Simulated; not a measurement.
# Stack of 2H-HfCl2 under TaSi2P4, unshifted in a perpendicular field

Wanted: the out-of-plane response of the stack of 2H-HfCl2 under TaSi2P4, unshifted. A positive field points along +c.

Main program and level: unnamed code; plane-wave DFT, PBE-D4, built-in PAW.

### Step 1. The starting structure

The cell holds 10 atoms: 2 Cl, 1 Hf, 4 P, 2 Si and 1 Ta. Cell: a = 3.520 Å, b = 3.520 Å, c = 61.804 Å, α = 90.0°, β = 90.0°, γ = 120.0°. Regions: layer 1: 2H-HfCl2, 3 atoms (2 Cl and 1 Hf); layer 2: TaSi2P4, 7 atoms (4 P, 2 Si and 1 Ta). Vacuum lies along c.

### Step 2. Relaxation

The starting cell is a guess, so the in-plane lattice and the atoms are relaxed first, with the slab cut off from its images along the normal.

The input, input.yaml:

```yaml
crystal:
  lattice:
    - [3.52035, 0.0, 0.0]
    - [-1.760175, 3.0487125302, 0.0]
    - [0.0, 0.0, 61.8043646208]
  atoms:
    - { symbol: Cl, position: [0.3333333333, 0.6666666667, 0.3753780197] }
    - { symbol: Hf, position: [0.0, 0.0, 0.4037615609] }
    - { symbol: Cl, position: [0.3333333333, 0.6666666667, 0.4321451021] }
    - { symbol: P, position: [0.0, 0.0, 0.4831123764] }
    - { symbol: Si, position: [0.3333333333, 0.6666666667, 0.493539435] }
    - { symbol: P, position: [0.3333333333, 0.6666666667, 0.5276794188] }
    - { symbol: Ta, position: [0.0, 0.0, 0.5538671783], spin: 1.0 }
    - { symbol: P, position: [0.3333333333, 0.6666666667, 0.5800549379] }
    - { symbol: Si, position: [0.3333333333, 0.6666666667, 0.6141949216] }
    - { symbol: P, position: [0.0, 0.0, 0.6246219803] }
  periodic: [true, true, false]
magnetization:
  spin_polarized: true
kpoints:
  mp_grid: { grid: [12, 12, 1] }
hamiltonian:
  xc: pbe
  dispersion: d4
scf:
  occupations: { method: fermi_dirac, width: 0.05 }
  convergence: { dr2_threshold: 1.0e-09 }
relax:
  f_tol: 0.004
  max_steps: 90
  cell: {}
output:
  write_potential: true
  write_density: true
  volumetric_format: npy
```

Run with:

```bash
$ dft run input.yaml --threads 4 --pin off --max-ram 12288MiB --backend cpu --events-out ev --progress --plain --runs-dir out
```

Numbers of over 12 decimals in the logs are rounded to 6 here.

The log of the run:

```text
Warning: relax.cell: scf.convergence.dr2_threshold = 1e-9 eV is looser than the 1.54947054631e-10 eV advised for a relaxation that steers and ends on the stress (1e-10 eV for each atom of the cell: 10, times the square of relax.cell.stress_2d_tol = 0.05 N/m over 25.4 Å (the atoms' height at the walk's start and 5 Å past either face), 1.968e-2 GPa, over a crystal's default 0.05). What an SCF threshold leaves in a stress goes as its square root, and in the free energy as the threshold itself, and one threshold admits the most on a small cell: [figures from the program's tests cut] Set scf.convergence.dr2_threshold to 1.54947054631e-10 eV or tighter. [rest of the remark cut]
Engine: dft, x86_64-unknown-linux-gnu
Pseudopotentials: kind: paw
Pseudopotential: Cl, paw, valence charge 7, recommended cutoff 420 eV (normal), Cl.paw
Pseudopotential: Hf, paw, valence charge 26, recommended cutoff 420 eV (normal), Hf.paw
Pseudopotential: P, paw, valence charge 5, recommended cutoff 420 eV (normal), P.paw
Pseudopotential: Si, paw, valence charge 4, recommended cutoff 420 eV (normal), Si.paw
Pseudopotential: Ta, paw, valence charge 13, recommended cutoff 420 eV (normal), Ta.paw
Functional definition: PBE
  parameter kappa = 0.804
  parameter beta = 0.066725
  exchange = pbe_x(kappa = kappa, mu = beta*pi^2/3)
  correlation = pbe_c(beta = beta)
Crystal: 10 atoms, lattice volume = 663.318 Å³
Basis set: ecut = 420 eV, 12873 PW (Γ), exchange–correlation on 48×48×864 points (8 copies of the dense FFT grid, shifted against one another)
Bands: 51, of which v1, the nominal top of the filled ones, is band 41 counted from 1 (40 counted from 0)
Symmetry: 6 space group operations
Space group: P3m1 (ITA 156), of the structure as read, at distance tolerance 8.7e-5 Å
Magnetic group: BNS 156.49 (UNI 1279), of the structure as read, at distance tolerance 8.7e-5 Å
k-points: 19 of 144 (time reversal used)
Non-local potential: Cl, projectors of the file, l = 0: 2, l = 1: 2, l = 2: 2
Non-local potential: Hf, projectors of the file, l = 0: 3, l = 1: 2, l = 2: 2, l = 3: 3
Non-local potential: P, projectors of the file, l = 0: 2, l = 1: 2, l = 2: 2
Non-local potential: Si, projectors of the file, l = 0: 2, l = 1: 2, l = 2: 2
Non-local potential: Ta, projectors of the file, l = 0: 3, l = 1: 2, l = 2: 2, l = 3: 1
PAW form: soft (Blöchl's): semilocal exchange-correlation on the pseudo side does not see the compensation charge
PAW one-centre angular grid: Cl, 110 points (default); XC on 64 Gauss nodes
PAW one-centre angular grid: Hf, 590 points (default); XC on 64 Gauss nodes
PAW one-centre angular grid: P, 110 points (default); XC on 64 Gauss nodes
PAW one-centre angular grid: Si, 110 points (default); XC on 64 Gauss nodes
PAW one-centre angular grid: Ta, 590 points (default); XC on 64 Gauss nodes
Starting moments: Σ|m| = 1 μB on 1 of 10 sites
Initial wavefunctions: pseudopotential atomic-orbital guess
Functional: x = pbe(κ = 0.804, μ = 0.219515), c = pbe(β = 0.066725)
SCF iter   1: F=—  HF=-32117.128589 eV  |F-HF|=—  |Δ(HF+E_count)|=         —  Δρ=1.42e-2 (↑1.41e-2 ↓1.42e-2)  dr2=1.11e2  dr2_m=7.93e-2  M=0.070 μB ∫|m|=0.485 μB  β_m=0.30  ethr=3.10e-3  ⟨swp⟩=13.9  Hψ=14400  notcnv=0  defer=13
Mixer restart at iter 1: flushing history
preconditioner: auto → LDOS  [metal: Δε(μ)=0.034 eV  Ē_g=10.154 eV  σ=0.050 eV  W_gap=0.17  n_scr=36 (ndim 8)  ℏωp=11.6 eV  f_vac=0.689  D(μ)=3.95/eV (n_scr^D=20)]
spin=Collinear: LDOS preconditioning applied to the charge; magnetization (m = ρ↑ − ρ↓) channel mixes plain (no charge-response kernel on spin).
SCF iter   2: F=—  HF=-32115.106217 eV  |F-HF|=—  |Δ(HF+E_count)|=    2.02e0  Δρ=8.77e-3 (↑8.77e-3 ↓8.71e-3)  dr2=2.74e1  dr2_m=2.63e-2  M=0.307 μB ∫|m|=0.479 μB  β_m=0.46  ethr=3.10e-3  ⟨swp⟩=4.1  Hψ=3710  notcnv=0  defer=103
SCF iter   3: F=—  HF=-32114.592509 eV  |F-HF|=—  |Δ(HF+E_count)|=   5.14e-1  Δρ=2.88e-3 (↑2.88e-3 ↓2.76e-3)  dr2=4.95e-1  dr2_m=3.68e-3  M=0.448 μB ∫|m|=0.492 μB  β_m=0.56  ethr=3.10e-3  ⟨swp⟩=3.6  Hψ=3861  notcnv=0  defer=108
SCF iter   4: F=—  HF=-32114.621713 eV  |F-HF|=—  |Δ(HF+E_count)|=   2.92e-2  Δρ=1.39e-3 (↑1.39e-3 ↓1.18e-3)  dr2=5.70e-2  dr2_m=1.52e-3  M=0.375 μB ∫|m|=0.419 μB  β_m=0.58  ethr=6.11e-4  ⟨swp⟩=4.3  Hψ=4320  notcnv=0  defer=77
SCF iter   5: F=—  HF=-32114.633996 eV  |F-HF|=—  |Δ(HF+E_count)|=         —  Δρ=9.53e-4 (↑9.53e-4 ↓8.14e-4)  dr2=1.02e-2  dr2_m=3.14e-3  M=0.251 μB ∫|m|=0.288 μB  β_m=0.58  ethr=7.04e-5  ⟨swp⟩=3.3  Hψ=4778  notcnv=0  defer=77
SCF iter   6: F=—  HF=-32114.636675 eV  |F-HF|=—  |Δ(HF+E_count)|=   2.68e-3  Δρ=6.27e-4 (↑6.27e-4 ↓5.64e-4)  dr2=5.50e-3  dr2_m=1.66e-3  M=0.205 μB ∫|m|=0.234 μB  β_m=0.64  ethr=1.26e-5  ⟨swp⟩=2.8  Hψ=4471  notcnv=0  defer=77
SCF iter   7: F=—  HF=-32114.638354 eV  |F-HF|=—  |Δ(HF+E_count)|=   1.68e-3  Δρ=4.46e-4 (↑4.46e-4 ↓4.28e-4)  dr2=4.56e-3  dr2_m=9.06e-4  M=0.164 μB ∫|m|=0.186 μB  β_m=0.60  ethr=6.79e-6  ⟨swp⟩=2.9  Hψ=4368  notcnv=0  defer=79
SCF iter   8: F=—  HF=-32114.639124 eV  |F-HF|=—  |Δ(HF+E_count)|=   7.70e-4  Δρ=2.27e-4 (↑1.91e-4 ↓2.27e-4)  dr2=3.69e-4  dr2_m=2.44e-4  M=0.099 μB ∫|m|=0.111 μB  β_m=0.59  ethr=5.63e-6  ⟨swp⟩=2.8  Hψ=4003  notcnv=0  defer=83
SCF iter   9: F=—  HF=-32114.639511 eV  |F-HF|=—  |Δ(HF+E_count)|=   3.87e-4  Δρ=1.53e-4 (↑1.28e-4 ↓1.53e-4)  dr2=1.70e-4  dr2_m=1.03e-4  M=0.067 μB ∫|m|=0.074 μB  β_m=0.67  ethr=4.55e-7  ⟨swp⟩=3.4  Hψ=4800  notcnv=0  defer=81
SCF iter  10: F=—  HF=-32114.639875 eV  |F-HF|=—  |Δ(HF+E_count)|=   3.64e-4  Δρ=6.23e-5 (↑5.87e-5 ↓6.23e-5)  dr2=8.18e-5  dr2_m=1.56e-5  M=0.025 μB ∫|m|=0.028 μB  β_m=0.61  ethr=2.10e-7  ⟨swp⟩=3.3  Hψ=4305  notcnv=0  defer=83
SCF iter  11: F=—  HF=-32114.639882 eV  |F-HF|=—  |Δ(HF+E_count)|=   6.59e-6  Δρ=2.07e-5 (↑2.07e-5 ↓1.76e-5)  dr2=3.39e-5  dr2_m=7.83e-7  M=0.005 μB ∫|m|=0.005 μB  β_m=0.57  ethr=1.01e-7  ⟨swp⟩=3.1  Hψ=4278  notcnv=0  defer=81
SCF iter  12: F=—  HF=-32114.639883 eV  |F-HF|=—  |Δ(HF+E_count)|=   1.83e-6  Δρ=8.69e-6 (↑8.69e-6 ↓7.10e-6)  dr2=2.62e-6  dr2_m=1.72e-7  M=0.003 μB ∫|m|=0.003 μB  β_m=0.60  ethr=4.19e-8  ⟨swp⟩=2.9  Hψ=3308  notcnv=0  defer=82
SCF iter  13: F=—  HF=-32114.639885 eV  |F-HF|=—  |Δ(HF+E_count)|=   1.14e-6  Δρ=3.14e-6 (↑3.14e-6 ↓2.61e-6)  dr2=2.15e-7  dr2_m=1.28e-8  M=0.001 μB ∫|m|=0.001 μB  β_m=0.64  ethr=3.24e-9  ⟨swp⟩=2.9  Hψ=4172  notcnv=0  defer=82
SCF iter  14: F=—  HF=-32114.639885 eV  |F-HF|=—  |Δ(HF+E_count)|=   3.32e-7  Δρ=1.36e-6 (↑1.36e-6 ↓1.19e-6)  dr2=4.99e-8  dr2_m=1.88e-9  M=0.000 μB ∫|m|=0.000 μB  β_m=0.74  ethr=2.66e-10  ⟨swp⟩=3.2  Hψ=4164  notcnv=0  defer=82
[...]
iter 1 solved again at ethr=3.02e-7 eV; its pass at ethr=3.10e-3 eV (dr2=2.45e-4 eV) is discarded
SCF iter   1: F=—  HF=-32116.603071 eV  |F-HF|=—  |Δ(HF+E_count)|=         —  Δρ=9.19e-6 (↑9.19e-6 ↓9.18e-6)  dr2=2.50e-7  dr2_m=2.13e-11  M=0.000 μB ∫|m|=0.000 μB  β_m=0.65  ethr=3.02e-7  ⟨swp⟩=6.5  Hψ=23748  notcnv=0
eigensolver tolerance schedule: the retry pair's looser diagonalisation over-reported the residual by 979.27 of it (diagonalisation noise at 0.11 of the residual, at the tolerance the schedule requests for it); recorded, not acted on — ethr = c·dr2/N_el stays at c = 1.0e-1
preconditioner: auto → LDOS  [metal: Δε(μ)=0.121 eV  Ē_g=10.333 eV  σ=0.050 eV  W_gap=0.43  n_scr=36 (ndim 8)  ℏωp=11.9 eV  f_vac=0.683  D(μ)=2.92/eV (n_scr^D=16)]
spin=Collinear: LDOS preconditioning applied to the charge; magnetization (m = ρ↑ − ρ↓) channel mixes plain (no charge-response kernel on spin).
SCF iter   2: F=—  HF=-32116.603106 eV  |F-HF|=—  |Δ(HF+E_count)|=   3.44e-5  Δρ=4.72e-6 (↑4.72e-6 ↓4.72e-6)  dr2=5.10e-7  dr2_m=1.27e-11  M=0.000 μB ∫|m|=0.000 μB  β_m=0.38  ethr=3.08e-10  ⟨swp⟩=5.2  Hψ=7070  notcnv=0
SCF iter   3: F=—  HF=-32116.603105 eV  |F-HF|=—  |Δ(HF+E_count)|=   2.41e-7  Δρ=3.35e-6 (↑3.35e-6 ↓3.35e-6)  dr2=7.95e-8  dr2_m=1.03e-11  M=0.000 μB ∫|m|=0.000 μB  β_m=0.54  ethr=3.08e-10  ⟨swp⟩=2.2  Hψ=3422  notcnv=0
SCF iter   4: F=—  HF=-32116.603106 eV  |F-HF|=—  |Δ(HF+E_count)|=   1.42e-7  Δρ=6.32e-7 (↑6.32e-7 ↓6.27e-7)  dr2=5.36e-9  dr2_m=5.54e-12  M=0.000 μB ∫|m|=0.000 μB  β_m=0.49  ethr=9.81e-11  ⟨swp⟩=3.9  Hψ=4865  notcnv=0
SCF iter   5: F=—  HF=-32116.603106 eV  |F-HF|=—  |Δ(HF+E_count)|=   4.25e-9  Δρ=2.55e-7 (↑2.55e-7 ↓2.48e-7)  dr2=1.34e-9  dr2_m=2.22e-12  M=0.000 μB ∫|m|=0.000 μB  β_m=0.59  ethr=6.62e-12  ⟨swp⟩=2.9  Hψ=3622  notcnv=0
SCF iter   6: F=-32116.603106 eV  HF=-32116.603106 eV  |F-HF|=3.97e-10  |Δ(HF+E_count)|=   1.96e-9  Δρ=1.08e-7 (↑1.08e-7 ↓1.07e-7)  dr2=1.17e-10  dr2_m=1.29e-12  M=0.000 μB ∫|m|=0.000 μB  ethr=1.23e-12  ⟨swp⟩=16.5  Hψ=16150  notcnv=0
the starting moments were not kept: the SCF closed with an absolute magnetisation of 8.8e-6 μB, where they sum to 1 μB in size (1 site). That is at most 0.1 of that sum. Measured as dr2_m measures the in/out step, that magnetisation stands 8.3e-12 eV from none, at or under the dr2_threshold of 1.0e-9 eV: it is no larger than a step whose dr2_m would equal this threshold.
SCF 7 converged in 6 iterations: F = -32116.603106 eV  dr2 = 1.17e-10
relax step   7: F+E_penalty+E_count = -32116.60310559 eV  Δ(F+E_penalty+E_count) = +8.981e-4 eV  max|allowed force component| = 3.227e-3 eV/Å  Δτ_max = 0.0000 Å  P = -0.008 N/m  Ω = 636.953 Å³  fix = [c, alpha, beta]  reactions: c -0.000 N/m  stress off target by 7.79e-3 N/m on what of the cell is left free  SCF on the basis re-selected at this cell (its energy is not comparable with the rows above)  (6 SCF iters)
basis re-selected at this cell: Δ(F+E_penalty+E_count) = +8.981e-4 eV, ΔP = -0.014 N/m vs the last step (what re-selecting the basis moved, of the pressure what is left beyond the Pulay correction that the steps carried, after the strain that the cell walked since its last selection, with what the two solves' SCF thresholds leave and, on support functions, any second-order correction that the steps lacked; it is no m [...]
WARN: The output density's exchange-correlation potential varies sharply where the density is thin. Do not read a vacuum level from v_tot or v_xc, or from such a field of the output density. On a cell that repeats whose density bears no net charge and no dipole along the vacuum's axis use v_es (v_loc + v_h of the components); under efield.dipole_correction with no amplitude use v_es + v_field, which holds any externa [...]
SCF converged after 6 iterations
Magnetization: 0.0000 μB (40.5000 up, 40.5000 down)
Absolute magnetization: 0.0000 μB (∫|ρ↑−ρ↓|, with the PAW one-centre terms)
Spin contamination: 0.0000 ħ² per cell (⟨S²⟩ above its minimum at these occupations)
Per-site moments (μB) at R_I (Å): [(-1.7358885982941245e-9, 1.075170), (-2.8338413837599076e-8, 1.070876), (-1.0914274643087478e-8, 1.070876), (6.200280925608103e-8, 0.925157), (1.3740494524259213e-7, 0.918630), (-9.196671981196039e-8, 0.918630), (3.4117604386303864e-6, 1.027761), (-7.36008198621167e-8, 0.922061), (1.4591424634925097e-7, 0.922061), (9.961416638788909e-8, 0.924376)]
Free energy (F): -32116.603106 eV
Harris-Foulkes:  -32116.603106 eV  (|F-HF|=3.97e-10)
Internal energy: -32116.578478 eV  (E = F + TS)
E sigma→0 (E₀):  -32116.590792 eV
Entropy (-TS):   -0.024628 eV (-2.463 meV/atom)
Fermi energy:    -4.614290 eV
--- Per-component energies (eV) ---
  E_band       = -1519.808412
  E_kinetic    = 1480.007394
  E_local      = -552801.741193  (includes V_loc(G=0)·N_el)
  E_nonlocal   = -985.670440
  E_hartree    = 275277.862057
  E_xc         = -1091.272571
  E_vxc        = -1054.001171  (∫ρ·V_xc dr)
  E_paw        = -19944.094304  (= ΣΔE_a)
  E_vpaw       = 1285.870718  (= ΣTr[D̂ρ^β])
  E_aug_tail   = 0.000356  (compensation charges beyond the density's cutoff)
  E_ewald      = 265951.351070
  E_disp       = -3.020846  (pairwise vdW)
  E_smearing   = -0.024628  (= −TS)
  E_closure    = 0.000000  (closes the sum)
  Σ components = -32116.603106   (vs F -32116.603106, Δ=0.00e0)
--- Forces (eV/Å), atoms counted from 1 ---
  atom   1  Cl     0.00000000    -0.00000000     0.00087918
  atom   2  Hf    -0.00000000     0.00000000    -0.00025003
  atom   3  Cl     0.00000000     0.00000000    -0.00130315
  atom   4  P      0.00000000     0.00000000    -0.00190655
  atom   5  Si    -0.00000000    -0.00000000     0.00139076
  atom   6  P      0.00000000     0.00000000     0.00322714
  atom   7  Ta     0.00000000     0.00000000    -0.00088048
  atom   8  P      0.00000000     0.00000000    -0.00197534
  atom   9  Si    -0.00000000    -0.00000000    -0.00058225
  atom  10  P      0.00000000     0.00000000     0.00139929
  max |Σ_I F_I| component: 1.42e-6 eV/Å
--- 2D stress c σ (N/m, compression-positive) ---
       -0.007791       0.000000      -0.000000
        0.000000      -0.007791      -0.000000
       -0.000000      -0.000000      -0.000000
  P = ½ c Tr σ = -0.0078 N/m
--- Band table (eV; the first three rows and the last of 38) ---
  k-point 0 ↑: bands = [... 37 lower, -4.9241, -4.9241, -4.7480, -4.3505, -3.0796, -3.0796, -3.0002, -2.3244, ... 6 higher]
  k-point 1 ↑: bands = [... 37 lower, -5.0816, -5.0776, -4.7809, -4.3510, -3.1546, -2.9970, -2.6383, -2.3795, ... 6 higher]
  k-point 2 ↑: bands = [... 37 lower, -5.4964, -5.4396, -4.9688, -4.4815, -3.1348, -2.7348, -2.4702, -2.2850, ... 6 higher]
  k-point 18 ↓: bands = [... 37 lower, -6.3138, -5.4803, -4.4965, -3.7987, -2.8525, -2.6344, -2.4447, -2.3290, ... 6 higher]
  the weakly bound empty levels are not read free of the cell's end (no_gap_told)
--- Relaxed structure (6 steps of the walk, 6 accepted, 1 SCFs on fresh bases) ---
  F+E_penalty+E_count = -32116.60310559 eV   max|allowed force component| = 3.227e-3 eV/Å   (the final SCF, on the basis selected at the relaxed cell)
  cell:  # Å, volume = 636.9529 Å³
    - [3.449680, -2.615326455825888e-18, 0]
    - [-1.724840, 2.987510, 0]
    - [0, 0, 61.8043646208]
  atoms:
    - { symbol: Cl, position: [0.333333, 0.666667, 0.373051] }
    - { symbol: Hf, position: [-2.2780024883906153e-18, -2.4424906545113828e-17, 0.400255] }
    - { symbol: Cl, position: [0.333333, 0.666667, 0.427198] }
    - { symbol: P, position: [-3.038654484974126e-18, -2.442490654511389e-17, 0.478435] }
    - { symbol: Si, position: [0.333333, 0.666667, 0.495121] }
    - { symbol: P, position: [0.333333, 0.666667, 0.531153] }
    - { symbol: Ta, position: [9.833625379591851e-19, -2.442490654511389e-17, 0.555381] }
    - { symbol: P, position: [0.333333, 0.666667, 0.579602] }
    - { symbol: Si, position: [0.333333, 0.666667, 0.615770] }
    - { symbol: P, position: [5.045826924879106e-18, -2.442490654511388e-17, 0.632388] }
```

The job ended after 5 min (4 threads of AMD EPYC 9R14 (Zen 4), shared host; peak memory 1.8 GiB).

The steps of the relaxation:

| step | energy less that of the first step (eV) | largest force component (eV/Å) | volume (Å³) |
| --- | --- | --- | --- |
| 1 | 0.0000 | 3.9249 | 663.32 |
| 2 | -1.7534 | 1.1278 | 649.90 |
| 3 | -1.9363 | 0.3253 | 637.34 |
| 4 | -1.9620 | 0.1140 | 638.63 |
| 5 | -1.9640 | 0.0275 | 637.15 |
| 6 | -1.9641 | 0.0034 | 636.95 |
| 7* | -1.9632 | 0.0032 | 636.95 |

Relaxation steps marked * repeat the geometry before them on a plane-wave basis chosen anew for their cell, so energy and pressure can jump there.

The run keeps the 6 symmetry operations that it works with, so distortions that break them were not tested.

| cell as run | before | after | change |
| --- | --- | --- | --- |
| a (Å) | 3.520 | 3.450 | -2.0 % |
| b (Å) | 3.520 | 3.450 | -2.0 % |

The atoms that moved most (Å, along periodic axes as changes of fractional coordinates times the final cell, across vacuum about the mean position):

| atom | dx | dy | dz | length |
| --- | --- | --- | --- | --- |
| P10 | 0.000 | 0.000 | 0.480 | 0.480 |
| Cl3 | 0.000 | 0.000 | -0.306 | 0.306 |
| P4 | 0.000 | 0.000 | -0.289 | 0.289 |
| Hf2 | 0.000 | 0.000 | -0.217 | 0.217 |
| P6 | 0.000 | 0.000 | 0.215 | 0.215 |
| Cl1 | 0.000 | 0.000 | -0.144 | 0.144 |
| Si5 | 0.000 | 0.000 | 0.098 | 0.098 |
| Si9 | 0.000 | 0.000 | 0.097 | 0.097 |

This step gave:

```yaml
energy_at_zero_smearing: -32116.5908 eV
```

The lattice constant a goes from 3.520 to 3.450 Å.

(Part 1 of 4 ends here.)

[Logs are printed without paths, hosts, clocks, repeated set-up lines and the standing remarks that a program may print on its own settings, such as how far it seeks lower states.]

[Hosts, paths, dates, database ids (printed as entryN), source tags and the programs' standing remarks are cut or masked in the printed files.]

[Maps of the electrostatic potential energy from the program leave out the sawtooth potential of an applied field or a dipole correction, so their vacuum need not be flat; planar profiles and work functions include it.]
